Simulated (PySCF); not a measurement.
Gas-phase reaction: GaH3 + Ga2O ⇌ 3 GaH + O

Computed with PySCF (xtb for GFN2) and rigid-rotor harmonic-oscillator thermochemistry at 1 bar. † marks an energy on the PBE0/def2-TZVP geometry and frequencies; other levels use their own. CCSD(T) freezes the core. 6-31G* has spherical d functions here. Open shells (unrestricted): O (multiplicity 3); the rest are closed-shell singlets. GFN2 has no spin-polarisation term. Spin-orbit splitting is ignored; it lowers the true energy and changes the entropy of O. Ga: all electrons, no relativistic terms. GaH3, GaH: computed as isolated molecules; such fragments, hydroxides, amides, oligomers or adducts are transient or little studied in the gas. CCSD(T) isn't extrapolated to the basis-set limit.

PBE0/def2-QZVP† gives ΔH°(298 K) = 831 kJ.

Task: What do CCSD(T)/def2-TZVPP†, GFN2-xTB, HF/6-31G* give?

Result: CCSD(T)/def2-TZVPP†: 832 kJ; GFN2-xTB: 1176 kJ; HF/6-31G*: 558 kJ. For scale, ΔH°(298 K) is 831 kJ at this level, 836 kJ at ωB97M-V/def2-TZVP†, and runs from 558 to 1176 kJ over the 19 levels computed.
